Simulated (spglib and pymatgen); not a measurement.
## Eu(AsRu)$_{2}$: one structure

A powder of Eu(AsRu)$_{2}$ is tetragonal.

Simulated powder pattern, Cu Kα, λ = 1.54184 Å (kinematic, ideal powder, no thermal factors, no anomalous dispersion; the 18 strongest lines at most, above 1 %, up to 2θ = 90°):

```json
[
 {"2θ (°)": "16.33", "I/Imax (%)": "10"},
 {"2θ (°)": "22.81", "I/Imax (%)": "6.5"},
 {"2θ (°)": "32.74", "I/Imax (%)": "84"},
 {"2θ (°)": "33.00", "I/Imax (%)": "12"},
 {"2θ (°)": "34.57", "I/Imax (%)": "100"},
 {"2θ (°)": "43.32", "I/Imax (%)": "62"},
 {"2θ (°)": "45.38", "I/Imax (%)": "16"},
 {"2θ (°)": "47.17", "I/Imax (%)": "16"},
 {"2θ (°)": "55.35", "I/Imax (%)": "37"},
 {"2θ (°)": "55.52", "I/Imax (%)": "10.0"},
 {"2θ (°)": "59.95", "I/Imax (%)": "33"},
 {"2θ (°)": "62.93", "I/Imax (%)": "20"},
 {"2θ (°)": "65.96", "I/Imax (%)": "12"},
 {"2θ (°)": "69.23", "I/Imax (%)": "6.6"},
 {"2θ (°)": "72.77", "I/Imax (%)": "8.2"},
 {"2θ (°)": "73.83", "I/Imax (%)": "21"},
 {"2θ (°)": "85.29", "I/Imax (%)": "15"},
 {"2θ (°)": "88.65", "I/Imax (%)": "10"}
]
```

Question: Index the lines and give the lattice centring and cell parameters.

Answer: Centring I, a = b = 4.1771 Å, c = 10.8575 Å, α = β = γ = 90.00°. Lines: 16.33° (002), 22.81° (101), 32.74° (103), 33.00° (004), 34.57° (112), 43.32° (200), 45.38° (114), 47.17° (105), 55.35° (213), 55.52° (204), 59.95° (116), 62.93° (220), 65.96° (215), 69.23° (008), 72.77° (303), 73.83° (312), 85.29° (208), 88.65° (323). The structure behind the pattern has space group I4/mmm (No. 139); the lines alone need not fix it.

The structure is the DFT-relaxed one (GGA, GGA+U or r2SCAN) of Materials Project entry mp-4050. (spglib and pymatgen; tolerance 0.01 Å.)
